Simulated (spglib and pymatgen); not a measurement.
**HoGaPt: a form to analyse**

```yaml
crystal:
  lattice:
    - [6.88350, 0.00000, 0.00000]
    - [0.00000, 4.39873, 0.00000]
    - [0.00000, 0.00000, 7.58321]
  atoms:
    - { symbol: Ho, position: [0.01237, 0.25000, 0.20029] }
    - { symbol: Ho, position: [0.98763, 0.75000, 0.79971] }
    - { symbol: Ho, position: [0.48763, 0.75000, 0.70029] }
    - { symbol: Ho, position: [0.51237, 0.25000, 0.29971] }
    - { symbol: Ga, position: [0.17512, 0.25000, 0.57795] }
    - { symbol: Ga, position: [0.82488, 0.75000, 0.42205] }
    - { symbol: Ga, position: [0.32488, 0.75000, 0.07795] }
    - { symbol: Ga, position: [0.67512, 0.25000, 0.92205] }
    - { symbol: Pt, position: [0.77754, 0.25000, 0.59412] }
    - { symbol: Pt, position: [0.22246, 0.75000, 0.40588] }
    - { symbol: Pt, position: [0.72246, 0.75000, 0.09412] }
    - { symbol: Pt, position: [0.27754, 0.25000, 0.90588] }
```

Problem. Compute the reciprocal basis b1, b2, b3 (a_i·b_j = 2π δ_ij).

Solution. rows in 1/Å:
```
0.9128  0.0000  0.0000
0.0000  1.4284  0.0000
0.0000  0.0000  0.8286
```

Zone volume 1.080 Å⁻³.

Problem. Reduce the Γ-centred 6×8×6 Monkhorst–Pack mesh by symmetry and time reversal: how many points are left?

Solution. 80 of 288.

Structure: Materials Project mp-1102757, relaxed with DFT. By spglib and pymatgen, symprec 0.01 Å.
